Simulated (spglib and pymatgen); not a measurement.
```yaml
crystal:
  lattice:
    - [6.10751, 0.00000, 0.00000]
    - [0.00000, 6.10751, 0.00000]
    - [0.00000, 0.00000, 5.09586]
  atoms:
    - { symbol: Ta, position: [0.33042, 0.15748, 0.50000] }
    - { symbol: Ta, position: [0.66958, 0.84252, 0.50000] }
    - { symbol: Ta, position: [0.84252, 0.33042, 0.50000] }
    - { symbol: Ta, position: [0.15748, 0.66958, 0.50000] }
    - { symbol: Ta, position: [0.33042, 0.84252, 0.00000] }
    - { symbol: Ta, position: [0.66958, 0.15748, 0.00000] }
    - { symbol: Ta, position: [0.84252, 0.66958, 0.00000] }
    - { symbol: Ta, position: [0.15748, 0.33042, 0.00000] }
    - { symbol: Fe, position: [0.00000, 0.00000, 0.75000] }
    - { symbol: Fe, position: [0.00000, 0.00000, 0.25000] }
    - { symbol: P, position: [0.50000, 0.50000, 0.75000] }
    - { symbol: P, position: [0.50000, 0.50000, 0.25000] }
```

Give it as an XYZ file.


```xyz
12
Lattice="6.1075 0.0000 0.0000 0.0000 6.1075 0.0000 0.0000 0.0000 5.0959" Properties=species:S:1:pos:R:3 pbc="T T T"
Ta     2.0180     0.9618     2.5479
Ta     4.0895     5.1457     2.5479
Ta     5.1457     2.0180     2.5479
Ta     0.9618     4.0895     2.5479
Ta     2.0180     5.1457     0.0000
Ta     4.0895     0.9618     0.0000
Ta     5.1457     4.0895     0.0000
Ta     0.9618     2.0180     0.0000
Fe     0.0000     0.0000     3.8219
Fe     0.0000     0.0000     1.2740
P      3.0538     3.0538     3.8219
P      3.0538     3.0538     1.2740
```

Structure: Materials Project mp-22444, relaxed with DFT. Analysis: spglib and pymatgen, 0.01 Å.
